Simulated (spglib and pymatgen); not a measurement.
```cif
data_O14P4Sn2
_chemical_formula_sum 'Sn2 P4 O14'
_space_group_name_H-M_alt 'P-1'
_space_group_IT_number 2
_space_group_name_Hall '-P 1'
_cell_length_a 5.12795
_cell_length_b 6.75494
_cell_length_c 8.36668
_cell_angle_alpha 68.990
_cell_angle_beta 88.535
_cell_angle_gamma 88.620
loop_
_atom_site_label
_atom_site_type_symbol
_atom_site_symmetry_multiplicity
_atom_site_Wyckoff_symbol
_atom_site_fract_x
_atom_site_fract_y
_atom_site_fract_z
_atom_site_occupancy
Sn1 Sn 2 i 0.24150 0.20960 0.73100 1
P1 P 2 i 0.24580 0.11350 0.16630 1
P2 P 2 i 0.27670 0.45320 0.31030 1
O1 O 2 i 0.17730 0.29160 0.47680 1
O2 O 2 i 0.96530 0.05800 0.22320 1
O3 O 2 i 0.09500 0.64160 0.23650 1
O4 O 2 i 0.28690 0.34200 0.17280 1
O5 O 2 i 0.30180 0.14080 0.98300 1
O6 O 2 i 0.56320 0.03830 0.71200 1
O7 O 2 i 0.55400 0.51890 0.32130 1
```

Question: List the strongest reflections for neutron radiation (λ = 1.5401 Å).

Answer: Simulated powder pattern, neutron, λ = 1.5401 Å (kinematic, ideal powder, no thermal factors, coherent scattering alone; the 30 strongest lines at most, above 1 %, up to 2θ = 90°):

| 2θ (°) | d (Å) | I/Imax (%) | hkl |
|---|---|---|---|
| 14.54 | 6.085 | 44 | (011) |
| 20.53 | 4.321 | 22 | (101) |
| 20.88 | 4.250 | 24 | (-1 0 1) |
| 22.15 | 4.009 | 65 | (110) |
| 22.50 | 3.946 | 99 | (1 -1 0) |
| 22.75 | 3.905 | 100 | (002) |
| 29.32 | 3.043 | 36 | (022) |
| 31.35 | 2.850 | 34 | (121) |
| 35.99 | 2.493 | 27 | (023) |
| 37.64 | 2.387 | 24 | (211)+(210) |
| 38.47 | 2.337 | 37 | (-2 1 1)+(1 2 -1) |
| 38.71 | 2.323 | 29 | (1 -2 1) |
| 43.28 | 2.088 | 27 | (014) |
| 43.67 | 2.070 | 36 | (131) |
| 45.94 | 1.973 | 24 | (2 -2 0) |
| 46.46 | 1.952 | 24 | (004) |
| 55.09 | 1.665 | 21 | (041) |
| 55.43 | 1.656 | 30 | (310) |
| 56.21 | 1.635 | 31 | (1 2 -3) |
| 62.45 | 1.485 | 31 | (234) |
| 62.97 | 1.475 | 26 | (3 -1 2) |
| 67.88 | 1.379 | 22 | (-2 1 5) |
| 74.40 | 1.274 | 31 | (-1 5 1) |
| 74.98 | 1.265 | 21 | (1 -4 2) |
| 77.23 | 1.234 | 22 | (245) |
| 77.83 | 1.226 | 37 | (4 -1 1) |
| 79.96 | 1.198 | 27 | (3 1 -4) |
| 84.61 | 1.144 | 29 | (1 -4 3) |
| 84.75 | 1.142 | 29 | (-3 0 5) |
| 85.89 | 1.130 | 21 | (056) |

Structure: Materials Project mp-757192, relaxed with DFT. Analysis: spglib and pymatgen, 0.01 Å.
